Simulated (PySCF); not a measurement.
Gas-phase reaction: 4 Al(CH₃)Cl₂ ⇌ 4 AlCl₂ + 4 H + C₄H₈ (trans-2-butene)

Energies from PySCF, thermal terms from the rigid-rotor harmonic-oscillator model, ideal gas at 1 bar. † marks an energy on the PBE0/def2-TZVP geometry and frequencies. CCSD(T) freezes the core. Open shells (unrestricted): AlCl₂ (multiplicity 2), H (multiplicity 2); the rest are closed-shell singlets. Methyl groups turn as free rotors in Al(CH₃)Cl₂. Al(CH₃)Cl₂: computed as isolated molecules; such fragments, hydroxides, amides, oligomers or adducts are transient or little studied in the gas. CCSD(T) isn't extrapolated to the basis-set limit. The harmonic model lacks anharmonicity and excited electronic states, which grow with temperature; levels with a mode under 35 cm⁻¹ are left out. Internal rotation in C₄H₈ (trans-2-butene) is treated as a harmonic vibration of one conformer, which makes the entropy rough.

```json
[
 {"level": "CCSD(T)/def2-SVP†", "ΔE electronic, kJ": "1679", "ΔH°(298 K), kJ": "1604", "ΔS°(298 K), J/K": "574", "ΔG°(1400 K), kJ": "775"},
 {"level": "PBE/def2-TZVP†", "ΔE electronic, kJ": "1642", "ΔH°(298 K), kJ": "1567", "ΔS°(298 K), J/K": "574", "ΔG°(1400 K), kJ": "738"},
 {"level": "PBE0/def2-SVP†", "ΔE electronic, kJ": "1683", "ΔH°(298 K), kJ": "1607", "ΔS°(298 K), J/K": "574", "ΔG°(1400 K), kJ": "779"},
 {"level": "ωB97M-V/def2-TZVP†", "ΔE electronic, kJ": "1778", "ΔH°(298 K), kJ": "1703", "ΔS°(298 K), J/K": "574", "ΔG°(1400 K), kJ": "874"},
 {"level": "ωB97X-V/def2-TZVP†", "ΔE electronic, kJ": "1769", "ΔH°(298 K), kJ": "1694", "ΔS°(298 K), J/K": "574", "ΔG°(1400 K), kJ": "865"}
]
```
ΔH° is lowest at PBE/def2-TZVP† and highest at ωB97M-V/def2-TZVP†. No reference value is set beside these.
